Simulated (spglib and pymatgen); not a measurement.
Sr$_{11}$Ga$_{4}$Sn$_{3}$ structure problem

```
CELL_PARAMETERS angstrom
      0.00000     8.65813     8.65813
      8.65813     0.00000     8.65813
      8.65813     8.65813     0.00000
ATOMIC_POSITIONS crystal
  Sr 0.86929 0.86929 0.39213
  Sr 0.13071 0.13071 0.60787
  Sr 0.13071 0.60787 0.13071
  Sr 0.86929 0.39213 0.86929
  Sr 0.86929 0.86929 0.86929
  Sr 0.13071 0.13071 0.13071
  Sr 0.60787 0.13071 0.13071
  Sr 0.39213 0.86929 0.86929
  Sr 0.16552 0.83448 0.50000
  Sr 0.83448 0.16552 0.50000
  Sr 0.50000 0.50000 0.83448
  Sr 0.50000 0.50000 0.16552
  Sr 0.50000 0.16552 0.83448
  Sr 0.50000 0.83448 0.16552
  Sr 0.83448 0.50000 0.50000
  Sr 0.16552 0.50000 0.50000
  Sr 0.83448 0.50000 0.16552
  Sr 0.16552 0.50000 0.83448
  Sr 0.50000 0.83448 0.50000
  Sr 0.50000 0.16552 0.50000
  Sr 0.50000 0.50000 0.50000
  Sr 0.00000 0.00000 0.00000
  Ga 0.69370 0.91890 0.69370
  Ga 0.30630 0.08110 0.30630
  Ga 0.30630 0.30630 0.30630
  Ga 0.69370 0.69370 0.69370
  Ga 0.91890 0.69370 0.69370
  Ga 0.08110 0.30630 0.30630
  Ga 0.30630 0.30630 0.08110
  Ga 0.69370 0.69370 0.91890
  Sn 0.78316 0.21684 0.78316
  Sn 0.21684 0.78316 0.21684
  Sn 0.78316 0.21684 0.21684
  Sn 0.21684 0.78316 0.78316
  Sn 0.78316 0.78316 0.21684
  Sn 0.21684 0.21684 0.78316
```

**Question.** Reduce this cell to its standard setting and name the space group.

**Answer.** Cubic, point group m-3m, Pearson symbol cF144; the primitive cell holds 36 atoms. Sites, in one of the equivalent choices of origin:

Space group Fm-3m (No. 225); a = 17.316 Å, b = 17.316 Å, c = 17.316 Å, α = 90.00°, β = 90.00°, γ = 90.00°

| atom | site | symmetry | x | y | z |
|---|---|---|---|---|---|
| Sr | 32f | .3m | 0.1307 | 0.1307 | 0.1307 |
| Sr | 48i | m.m2 | 0.1672 | 0.1672 | 0.5000 |
| Sr | 4b | m-3m | 0.5000 | 0.5000 | 0.5000 |
| Sr | 4a | m-3m | 0.0000 | 0.0000 | 0.0000 |
| Ga | 32f | .3m | 0.3063 | 0.3063 | 0.3063 |
| Sn | 24e | 4m.m | 0.0000 | 0.0000 | 0.2168 |

The structure is the DFT-relaxed one (GGA, GGA+U or r2SCAN) of Materials Project entry mp-567959. By spglib and pymatgen, symprec 0.01 Å.
